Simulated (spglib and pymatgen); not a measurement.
## TbHoAl$_{4}$: a form to analyse

```cif
data_Al16Ho4Tb4
_chemical_formula_sum 'Tb4 Ho4 Al16'
_space_group_name_H-M_alt 'F-43m'
_space_group_IT_number 216
_space_group_name_Hall 'F -4 2 3'
_cell_length_a 7.82740
_cell_length_b 7.82740
_cell_length_c 7.82740
_cell_angle_alpha 90.000
_cell_angle_beta 90.000
_cell_angle_gamma 90.000
loop_
_atom_site_label
_atom_site_type_symbol
_atom_site_symmetry_multiplicity
_atom_site_Wyckoff_symbol
_atom_site_fract_x
_atom_site_fract_y
_atom_site_fract_z
_atom_site_occupancy
Tb1 Tb 4 a 0.00000 0.00000 0.00000 1
Ho1 Ho 4 c 0.25000 0.25000 0.25000 1
Al1 Al 16 e 0.62497 0.62497 0.62497 1
```

Problem. Which lines does a powder of this crystal give with Cu Kα radiation (λ = 1.54184 Å)?

Solution. Simulated powder pattern, Cu Kα, λ = 1.54184 Å (kinematic, ideal powder, no thermal factors, no anomalous dispersion; the 30 strongest lines at most, above 1 %, up to 2θ = 90°):

```
2θ (°)  d (Å)  I/Imax (%)          hkl
------  -----  ----------  -----------
19.64   4.519          62        (111)
32.35   2.767         100        (220)
38.13   2.360          99        (311)
39.90   2.260         4.2        (222)
46.40   1.957         8.4        (400)
50.85   1.796          17        (331)
57.70   1.598          39        (422)
61.56   1.506          32  (511)+(333)
67.72   1.384          21        (440)
71.28   1.323          12        (531)
77.06   1.238          17        (620)
80.46   1.194          11        (533)
81.58   1.180         1.5        (622)
86.06   1.130         2.0        (444)
89.39   1.096         7.3  (551)+(711)
```

Coordinates from mp-1217470 of the Materials Project (computed, not measured). By spglib and pymatgen, symprec 0.01 Å.
